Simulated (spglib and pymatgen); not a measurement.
```cif
data_Mn2Si2Y2
_chemical_formula_sum 'Y2 Mn2 Si2'
_space_group_name_H-M_alt 'P4/nmm :1'
_space_group_IT_number 129
_space_group_name_Hall 'P 4ab 2ab -1ab'
_cell_length_a 3.89978
_cell_length_b 3.89978
_cell_length_c 7.29856
_cell_angle_alpha 90.000
_cell_angle_beta 90.000
_cell_angle_gamma 90.000
loop_
_space_group_symop_operation_xyz
  'x, y, z'
  '-y+1/2, x+1/2, z'
  '-x, -y, z'
  'y+1/2, -x+1/2, z'
  'x+1/2, -y+1/2, -z'
  '-y, -x, -z'
  '-x+1/2, y+1/2, -z'
  'y, x, -z'
  '-x+1/2, -y+1/2, -z'
  'y, -x, -z'
  'x+1/2, y+1/2, -z'
  '-y, x, -z'
  '-x, y, z'
  'y+1/2, x+1/2, z'
  'x, -y, z'
  '-y+1/2, -x+1/2, z'
loop_
_atom_site_label
_atom_site_type_symbol
_atom_site_symmetry_multiplicity
_atom_site_Wyckoff_symbol
_atom_site_fract_x
_atom_site_fract_y
_atom_site_fract_z
_atom_site_occupancy
Y1 Y 2 c 0.00000 0.50000 0.33508 1
Mn1 Mn 2 a 0.00000 0.00000 0.00000 1
Si1 Si 2 c 0.50000 0.00000 0.20309 1
```

Q: Decompose the zone-centre vibrations into irreducible representations and say which are IR or Raman active.

A: Point group 4/mmm, 6 atoms in the primitive cell, 18 modes. Γ = 2A1g + B1g + 3Eg + 3A2u + 3Eu. Acoustic: A2u + Eu. IR active: 2A2u + 2Eu. Raman active: 2A1g + B1g + 3Eg. Silent: none. (Labels as in phonopy's character tables, standard setting.)

Coordinates from mp-21249 of the Materials Project (computed, not measured). (spglib and pymatgen; tolerance 0.01 Å.)
